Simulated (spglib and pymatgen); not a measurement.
```cif
data_Fe2Hf16Te12
_chemical_formula_sum 'Hf16 Fe2 Te12'
_space_group_name_H-M_alt 'Pmmn :1'
_space_group_IT_number 59
_space_group_name_Hall 'P 2 2ab -1ab'
_cell_length_a 3.74980
_cell_length_b 25.92636
_cell_length_c 7.66289
_cell_angle_alpha 90.000
_cell_angle_beta 90.000
_cell_angle_gamma 90.000
loop_
_space_group_symop_operation_xyz
  'x, y, z'
  '-x, -y, z'
  'x+1/2, -y+1/2, -z'
  '-x+1/2, y+1/2, -z'
  '-x+1/2, -y+1/2, -z'
  'x+1/2, y+1/2, -z'
  '-x, y, z'
  'x, -y, z'
loop_
_atom_site_label
_atom_site_type_symbol
_atom_site_symmetry_multiplicity
_atom_site_Wyckoff_symbol
_atom_site_fract_x
_atom_site_fract_y
_atom_site_fract_z
_atom_site_occupancy
Hf1 Hf 4 e 0.00000 0.06640 0.74090 1
Hf2 Hf 2 a 0.00000 0.00000 0.07360 1
Hf3 Hf 4 e 0.50000 0.30190 0.05760 1
Hf4 Hf 4 e 0.50000 0.09850 0.05930 1
Hf5 Hf 2 b 0.50000 0.00000 0.45480 1
Fe1 Fe 2 b 0.00000 0.50000 0.20260 1
Te1 Te 4 e 0.00000 0.34460 0.29540 1
Te2 Te 4 e 0.00000 0.08150 0.35250 1
Te3 Te 4 e 0.50000 0.20240 0.22060 1
```

Problem. What layers does a cut along (100) meet, and what is the surface unit cell?

Solution. Surface mesh 7.663 Å × 25.926 Å, angle 90.0°, area 198.67 Å². The stacking repeats (up to a lateral shift) every 3.750 Å. Layers (atoms within 0.1 Å grouped), per mesh:

| layer | height (Å) | atoms | gap to next (Å) |
|---|---|---|---|
| 1 | 0.00 | Fe Hf8 Te6 | 1.87 |
| 2 | 1.87 | Fe Hf8 Te6 | 1.87 |

The structure is the DFT-relaxed one (GGA, GGA+U or r2SCAN) of Materials Project entry mp-623814. Analysis: spglib and pymatgen, 0.01 Å.
